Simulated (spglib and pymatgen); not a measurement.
**CsGa(SO4)2 structure problem**

```cif
data_CsGaO8S2
_chemical_formula_sum 'Cs1 Ga1 S2 O8'
_space_group_name_H-M_alt 'P321'
_space_group_IT_number 150
_space_group_name_Hall 'P 3 2"'
_cell_length_a 4.92671
_cell_length_b 4.92671
_cell_length_c 8.83042
_cell_angle_alpha 90.000
_cell_angle_beta 90.000
_cell_angle_gamma 120.000
loop_
_atom_site_label
_atom_site_type_symbol
_atom_site_symmetry_multiplicity
_atom_site_Wyckoff_symbol
_atom_site_fract_x
_atom_site_fract_y
_atom_site_fract_z
_atom_site_occupancy
Cs1 Cs 1 b 0.00000 0.00000 0.50000 1
Ga1 Ga 1 a 0.00000 0.00000 0.00000 1
S1 S 2 d 0.33333 0.66667 0.19931 1
O1 O 6 g 0.08855 0.35051 0.14346 1
O2 O 2 d 0.33333 0.66667 0.36457 1
```

**Question.** Compute the powder pattern for Fe Kα radiation (λ = 1.93735 Å).

**Answer.** Simulated powder pattern, Fe Kα, λ = 1.93735 Å (kinematic, ideal powder, no thermal factors, no anomalous dispersion; the 30 strongest lines at most, above 1 %, up to 2θ = 90°):

```
2θ (°)  I/Imax (%)                    hkl
------  ----------  ---------------------
25.35           10                 (0002)
26.25           53             (1 0 -1 0)
29.21           43  (1 0 -1 1)+(0 1 -1 1)
36.81          100  (0 1 -1 2)+(1 0 -1 2)
38.43          8.5                 (0003)
46.31           35             (1 1 -2 0)
47.13          2.2  (0 1 -1 3)+(1 0 -1 3)
48.19          7.2             (1 1 -2 1)
52.05          1.3                 (0004)
53.53           16             (1 1 -2 2)
54.01          5.2             (2 0 -2 0)
55.70          3.5  (0 2 -2 1)+(2 0 -2 1)
59.21           21  (1 0 -1 4)+(0 1 -1 4)
60.57           26  (0 2 -2 2)+(2 0 -2 2)
61.70          2.2             (1 1 -2 3)
72.20           14             (1 1 -2 4)
72.83          2.8  (0 1 -1 5)+(1 0 -1 5)
73.84          7.5             (2 1 -3 0)
75.27          4.1  (2 1 -3 1)+(1 2 -3 1)
78.31           12  (0 2 -2 4)+(2 0 -2 4)
79.51           23  (1 2 -3 2)+(2 1 -3 2)
82.32          2.6                 (0006)
85.86          9.1             (3 0 -3 0)
86.46          1.2  (1 2 -3 3)+(2 1 -3 3)
88.25          6.8  (0 1 -1 6)+(1 0 -1 6)
```

Coordinates from mp-1213179 of the Materials Project (computed, not measured). (spglib and pymatgen; tolerance 0.01 Å.)
